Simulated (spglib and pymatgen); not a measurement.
Space group C2/m (No. 12); a = 18.137 Å, b = 4.920 Å, c = 7.815 Å, α = γ = 90.00°, β = 112.28°

```tsv
atom	site	symmetry	x	y	z
Ba	4i	m	0.1428	0.0000	0.5903
Ba	2a	2/m	0.0000	0.0000	0.0000
Cd	4i	m	0.3321	0.0000	0.0306
Sb	4i	m	0.4969	0.0000	0.3155
Sb	4i	m	0.2070	0.0000	0.1924
```

Expand the sites to the full conventional cell.

18 atoms, in fractional coordinates:

| atom | x | y | z |
|---|---|---|---|
| Ba | 0.1428 | 0.0000 | 0.5903 |
| Ba | 0.3572 | 0.5000 | 0.4097 |
| Ba | 0.6428 | 0.5000 | 0.5903 |
| Ba | 0.8572 | 0.0000 | 0.4097 |
| Ba | 0.0000 | 0.0000 | 0.0000 |
| Ba | 0.5000 | 0.5000 | 0.0000 |
| Cd | 0.1679 | 0.5000 | 0.9694 |
| Cd | 0.3321 | 0.0000 | 0.0306 |
| Cd | 0.6679 | 0.0000 | 0.9694 |
| Cd | 0.8321 | 0.5000 | 0.0306 |
| Sb | 0.0031 | 0.5000 | 0.6845 |
| Sb | 0.4969 | 0.0000 | 0.3155 |
| Sb | 0.5031 | 0.0000 | 0.6845 |
| Sb | 0.9969 | 0.5000 | 0.3155 |
| Sb | 0.2070 | 0.0000 | 0.1924 |
| Sb | 0.2930 | 0.5000 | 0.8076 |
| Sb | 0.7070 | 0.5000 | 0.1924 |
| Sb | 0.7930 | 0.0000 | 0.8076 |

Structure: Materials Project mp-571069, relaxed with DFT. By spglib and pymatgen, symprec 0.01 Å.
